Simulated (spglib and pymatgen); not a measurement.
Space group Pnma (No. 62); a = 7.831 Å, b = 4.623 Å, c = 9.296 Å, α = 90.00°, β = 90.00°, γ = 90.00°

```csv
atom,site,symmetry,x,y,z
Pb,4c,.m.,0.2505,0.2500,0.4033
Br,4c,.m.,0.0251,0.2500,0.6663
Cl,4c,.m.,0.1415,0.2500,0.0700
```

Q: Which reflections appear in the electron diffraction pattern down [001]?

A: one of each Friedel pair, out to 0.87 1/Å (kinematic intensities, thin crystal, no double diffraction; above 0.5 % of the strongest):

```json
[
 {"hkl": "200", "g (1/Å)": "0.255", "d (Å)": "3.915", "I (%)": "13"},
 {"hkl": "210", "g (1/Å)": "0.335", "d (Å)": "2.988", "I (%)": "12"},
 {"hkl": "2 -1 0", "g (1/Å)": "0.335", "d (Å)": "2.988", "I (%)": "12"},
 {"hkl": "020", "g (1/Å)": "0.433", "d (Å)": "2.311", "I (%)": "100"},
 {"hkl": "220", "g (1/Å)": "0.502", "d (Å)": "1.990", "I (%)": "6.0"},
 {"hkl": "2 -2 0", "g (1/Å)": "0.502", "d (Å)": "1.990", "I (%)": "6.0"},
 {"hkl": "400", "g (1/Å)": "0.511", "d (Å)": "1.958", "I (%)": "24"},
 {"hkl": "410", "g (1/Å)": "0.555", "d (Å)": "1.803", "I (%)": "0.6"},
 {"hkl": "4 -1 0", "g (1/Å)": "0.555", "d (Å)": "1.803", "I (%)": "0.6"},
 {"hkl": "420", "g (1/Å)": "0.669", "d (Å)": "1.494", "I (%)": "15"},
 {"hkl": "4 -2 0", "g (1/Å)": "0.669", "d (Å)": "1.494", "I (%)": "15"},
 {"hkl": "230", "g (1/Å)": "0.697", "d (Å)": "1.434", "I (%)": "2.8"},
 {"hkl": "2 -3 0", "g (1/Å)": "0.697", "d (Å)": "1.434", "I (%)": "2.8"},
 {"hkl": "600", "g (1/Å)": "0.766", "d (Å)": "1.305", "I (%)": "2.3"},
 {"hkl": "040", "g (1/Å)": "0.865", "d (Å)": "1.156", "I (%)": "24"}
]
```

Coordinates from mp-22997 of the Materials Project (computed, not measured). (spglib and pymatgen; tolerance 0.01 Å.)
